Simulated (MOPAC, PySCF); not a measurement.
[Mo(F)2(CH3)4], neutral singlet in the gas phase. 

Z-matrix (Å, degrees):
```
Mo
F 1 1.8742
F 1 1.8759 2 97.19
C 1 2.1256 2 92.82 3 -92.76
H 4 1.1070 1 113.87 2 -69.19
H 4 1.1074 5 110.37 1 128.23
H 4 1.1131 5 109.52 6 120.51
C 1 2.1633 2 135.47 7 152.61
H 8 1.1023 1 119.23 2 94.75
H 8 1.1116 9 110.68 1 120.59
H 8 1.1127 9 110.39 10 120.18
C 1 2.1651 2 76.98 7 -151.18
H 12 1.1023 1 119.26 2 177.90
H 12 1.1117 13 110.65 9 -90.21
H 12 1.1126 13 110.36 14 -120.14
C 1 2.1860 2 130.27 15 37.13
H 16 1.1043 1 116.61 2 -99.55
H 16 1.1111 17 109.03 13 154.21
H 16 1.1114 17 108.95 18 117.24
```
Charge 0, multiplicity 1.

All levels are single points at this geometry (BP86-D3(BJ)/def2-SVP); Pople sets use spherical d functions. Orbital energies aren't observables, and empty levels follow the basis.

B3LYP-D3(BJ)/def2-TZVP in PySCF gives dipole (D) = 2.15.

Estimate the dipole (D) from each of these levels: TPSSh-D3(BJ)/def2-TZVP in PySCF; B3LYP/6-311+G** (LANL2DZ on Mo) in PySCF; B3LYP/6-31G* (LANL2DZ on Mo) in PySCF; BP86/6-31G* (LANL2DZ on Mo) in PySCF; SVWN5/6-31G* (LANL2DZ on Mo) in PySCF; HF/6-31G* (LANL2DZ on Mo) in PySCF; PM6 in MOPAC; PM7 in MOPAC.


```csv
level,dipole (D)
TPSSh-D3(BJ)/def2-TZVP in PySCF,1.97
B3LYP/6-311+G** (LANL2DZ on Mo) in PySCF,2.63
B3LYP/6-31G* (LANL2DZ on Mo) in PySCF,2.08
BP86/6-31G* (LANL2DZ on Mo) in PySCF,1.67
SVWN5/6-31G* (LANL2DZ on Mo) in PySCF,1.73
HF/6-31G* (LANL2DZ on Mo) in PySCF,3.20
PM6 in MOPAC,2.19
PM7 in MOPAC,3.71
```
